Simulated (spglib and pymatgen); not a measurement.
Space group R3c, hexagonal axes (No. 161); a = 5.1524 Å, b = 5.1524 Å, c = 16.3252 Å, α = 90.00°, β = 90.00°, γ = 120.00°

```tsv
atom	site	symmetry	x	y	z
Ag	6a	3.	0.0000	0.0000	0.4966
N	6a	3.	0.0000	0.0000	0.2230
O	18b	1	0.4557	0.0640	0.0558
```

Question: Describe the stacking of atomic layers parallel to (001) and the surface mesh of an ideal cut.

Answer: Surface mesh 5.152 Å × 5.152 Å, angle 120.0°, area 22.99 Å². The stacking repeats (up to a lateral shift) every 5.442 Å. Layers (atoms within 0.1 Å grouped), per mesh:

```csv
layer,height (Å),atoms,gap to next (Å)
1,0.00,Ag,0.97
2,0.97,O3 N,1.75
3,2.72,Ag,0.97
4,3.69,O3 N,1.75
```

The structure is the DFT-relaxed one (GGA, GGA+U or r2SCAN) of Materials Project entry mp-552185. Analysis: spglib and pymatgen, 0.01 Å.
